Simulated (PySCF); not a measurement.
CH₈OSi₂. Atoms are numbered in the order given.

```xyz
12

O      2.4973     0.5274     0.2015
Si     0.8490     0.6474     0.4452
C     -0.1273    -0.5953    -0.5674
Si    -1.9819    -0.6412    -0.2379
H      2.8299     0.8087    -0.6581
H      0.3563     2.0223     0.1075
H      0.6495     0.3815     1.8955
H      0.0233    -0.3898    -1.6437
H      0.2857    -1.6031    -0.3766
H     -2.2502    -0.9870     1.1911
H     -2.6511    -1.6592    -1.1041
H     -2.5970     0.6919    -0.5208
```
Charge 0, spin multiplicity 1.

Coordinates come from a r2SCAN-D4/def2-SVP optimisation. The values are those of a single conformer.

Calculation: PBE0/pcSseg-1 (PySCF).

GIAO shieldings, no solvent; atoms listed in one row are averaged. δ = σ(ref) − σ: ¹⁷O against H2O (σ = 334.2 ppm); ²⁹Si against TMS (σ = 352.7 ppm); ¹³C against TMS (σ = 186.3 ppm); ¹H against TMS (σ = 31.56 ppm), references at their B3LYP-D3(BJ)/def2-TZVP geometries, non-relativistic.

**Question.** Estimate the chemical shifts. (The exact figures need the calculation; the answer reports its results.)

**Answer.** 
| nucleus | atoms | count | δ (ppm) |
|---|---|---|---|
| ¹⁷O | O1 | 1 | 29.2 |
| ²⁹Si | Si2 | 1 | -9.5 |
| ²⁹Si | Si4 | 1 | -74.7 |
| ¹³C | C3 | 1 | -2.7 |
| ¹H | H6 | 1 | 5.30 |
| ¹H | H7 | 1 | 5.07 |
| ¹H | H10, H11, H12 | 3 | 4.16 |
| ¹H | H5 | 1 | 1.00 |
| ¹H | H9 | 1 | 0.53 |
| ¹H | H8 | 1 | 0.29 |
